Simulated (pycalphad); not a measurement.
Phase fractions of W-76.13Al (wt.%)

Source of the numbers: pycalphad with the COST 507 light-alloy database (1999); pressure 1 atm. The data set is of 1999 and partly superseded. Phase fractions are per mole of atoms.

```json
[
 {"T (K)": "1550", "liquid": "1.000", "AL4W": "-", "AL5W": "-", "AL12W": "-", "fcc": "-"},
 {"T (K)": "1450", "liquid": "0.901", "AL4W": "0.099", "AL5W": "-", "AL12W": "-", "fcc": "-"},
 {"T (K)": "1350", "liquid": "0.832", "AL4W": "0.168", "AL5W": "-", "AL12W": "-", "fcc": "-"},
 {"T (K)": "1250", "liquid": "___", "AL4W": "___", "AL5W": "-", "AL12W": "-", "fcc": "-"},
 {"T (K)": "1050", "liquid": "0.740", "AL4W": "-", "AL5W": "0.260", "AL12W": "-", "fcc": "-"},
 {"T (K)": "950", "liquid": "0.429", "AL4W": "-", "AL5W": "-", "AL12W": "0.571", "fcc": "-"},
 {"T (K)": "850", "liquid": "-", "AL4W": "-", "AL5W": "-", "AL12W": "0.571", "fcc": "___"},
 {"T (K)": "750", "liquid": "-", "AL4W": "-", "AL5W": "-", "AL12W": "0.572", "fcc": "0.428"},
 {"T (K)": "650", "liquid": "-", "AL4W": "-", "AL5W": "-", "AL12W": "0.572", "fcc": "0.428"},
 {"T (K)": "550", "liquid": "-", "AL4W": "-", "AL5W": "-", "AL12W": "0.572", "fcc": "0.428"}
]
```

### Question
Some entries are withheld; supply them.

### Answer

- 1250, liquid: 0.803
- 1250, AL4W: 0.197
- 850, fcc: 0.429

Database names, with the compositions (at.%) that they take in these runs: AL4W: Al 80 W 20; AL5W: Al 83 W 17; AL12W: Al 92 W 8.
